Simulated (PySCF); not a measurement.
Gas-phase reaction: 2 SbH₃ + 3 O = Sb₂ + 3 H₂O

Computed with PySCF and rigid-rotor harmonic-oscillator thermochemistry at 1 bar. † marks an energy on the PBE0/def2-TZVP geometry and frequencies. MP2 and CCSD(T) freeze the core. Open shells (unrestricted): O (multiplicity 3); the rest are closed-shell singlets. Spin-orbit splitting is ignored; it lowers the true energy and changes the entropy of O. Sb: scalar-relativistic def2 core potential, no spin-orbit coupling. MP2 isn't extrapolated to the basis-set limit. CCSD(T) isn't extrapolated to the basis-set limit.

```csv
level,"ΔH°(298 K), kJ"
BLYP/def2-TZVP†,-1460
CCSD(T)/def2-SVP†,?
MP2/def2-SVP†,-1443
PBE0/def2-QZVP†,-1439
PBE0/def2-SVP†,?
LDA/def2-TZVP†,-1743
ωB97M-V/def2-TZVP†,?
```

Problem. Complete the blanks.

Solution. 
- CCSD(T)/def2-SVP†, ΔH°(298 K), kJ: -1312
- PBE0/def2-SVP†, ΔH°(298 K), kJ: -1367
- ωB97M-V/def2-TZVP†, ΔH°(298 K), kJ: -1396
